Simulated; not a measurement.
Input and output of a relaxation of the atoms for MoSi2 (I4mm, 3 atoms in the cell).

Computed with PBE (plane waves, PAW).

The change in words: one atom moved by 0.15 angstrom; relax: default → atoms; relax.f_tol: default → 0.02 eV/Å. Reference geometry:
```xyz
3
Lattice="-1.5970 1.5970 3.9054 1.5970 -1.5970 3.9054 1.5970 1.5970 -3.9054" Properties=species:S:1:pos:R:3 pbc="T T T"
Si     0.0000     0.0000     5.1941
Si     0.0000     0.0000     2.6166
Mo     0.0000     0.0000     0.0000
```

Reference input (self-consistent single point, DFT, PBE, plane waves, default PAW files): basis.ecutwfc = 420 eV; kpoints.mp_grid.grid = 14 14 14; hamiltonian.xc = pbe; hamiltonian.pseudopotentials = {kind: paw} (the program's default PAW files); scf.occupations.method = gaussian; scf.occupations.width = 0.1 eV. This run's input differs from it in these lines:

```diff
@@ -6,3 +6,3 @@
   atoms:
-    - { symbol: Si, position: [0.665000, 0.665000, 0.000000] }
+    - { symbol: Si, position: [0.684204, 0.684204, 0.000000] }
     - { symbol: Si, position: [0.335000, 0.335000, 0.000000] }
@@ -22,2 +22,4 @@
     width: 0.1 eV
+relax:
+  f_tol: 0.02
 output:
```

Log, with long lists cut:

```
   [... SCF lines of the steps left out ...]
relax step   1: F+E_penalty+E_count = -6228.96800012 eV  Δ(F+E_penalty+E_count) = +0.000e0 eV  max|allowed force component| = 1.962e0 eV/Å  Δτ_max = 0.0000 Å  (6 SCF iters, dr2 threshold 1.00e-5 eV, accepted)
relax step   2: F+E_penalty+E_count = -6229.10303466 eV  Δ(F+E_penalty+E_count) = -1.350e-1 eV  max|allowed force component| = 4.989e-1 eV/Å  Δτ_max = 0.0733 Å  (5 SCF iters, dr2 threshold 1.00e-4 eV, accepted)
relax step   3: F+E_penalty+E_count = -6229.11234688 eV  Δ(F+E_penalty+E_count) = -9.312e-3 eV  max|allowed force component| = 4.423e-3 eV/Å  Δτ_max = 0.0250 Å  (6 SCF iters, dr2 threshold 1.56e-5 eV, accepted)
relax step   4: F+E_penalty+E_count = -6229.11234688 eV  Δ(F+E_penalty+E_count) = -1.201e-10 eV  max|allowed force component| = 4.436e-3 eV/Å  Δτ_max = 0.0000 Å  (6 SCF iters, accepted)
the relaxation is at rest under the 8 symmetry operations that the run kept from its start: a minimum is not shown …
Stability not checked: this state was not tested for a lower state beside it, because too few of the mixer's solves of this state at the end of the SCF gave a …
Free energy (F): -6229.112347 eV
Internal energy: -6229.110974 eV  (E = F + TS)
E sigma→0 (E₀):  -6229.111661 eV
Entropy (-TS):   -0.001373 eV (-0.458 meV/atom)
Fermi energy:    16.174535 eV
--- Forces (eV/Å), atoms counted from 1 ---
  atom   1  Si    -0.00000000     0.00000000     0.00178846
   [... lines left out ...]
  F+E_penalty+E_count = -6229.11234688 eV   max|allowed force component| = 4.436e-3 eV/Å
  atoms:
    - { symbol: Si, position: [0.6716257122835346, 0.6716257122835346, -5.976328034215169e-18] }
    - { symbol: Si, position: [0.34119343077743364, 0.34119343077743364, 2.942687813914024e-18] }
    - { symbol: Mo, position: [0.0063848569390318926, 0.006384856939031895, 3.033640220301145e-18] }
```

The run converged.  The full log also holds: “iter 5 did not close the SCF: its close was put off for the readings that it lacked (scf_convergence_deferred on its scf_iter line)”. The full log also holds: “iter 5 did not close the SCF: its close was put off for the readings that it lacked (scf_convergence_deferred on its scf_iter line)”.

Summary of the result:
```
Item                                                    Result
-----------------------------------------------  -------------
Free energy E − TS (on the zero of these files)  -6229.1123 eV
Fermi level (on the code's own zero)                  16.17 eV
Pressure                                              4.83 GPa
Largest force (vector length)                       0.004 eV/Å
Relaxation steps                                             4
```

The starting cell has typed, rounded lattice constants, without a prior relaxation at this level. Its lattice was rescaled by up to half a per cent. For this run, on top of that: one atom moved by 0.15 angstrom. Spin polarisation is off. The relaxation keeps the symmetry of its start, so its end need not be a minimum. The program's pressure includes its estimate of the finite-basis (Pulay) stress.

Keys are those of the program.
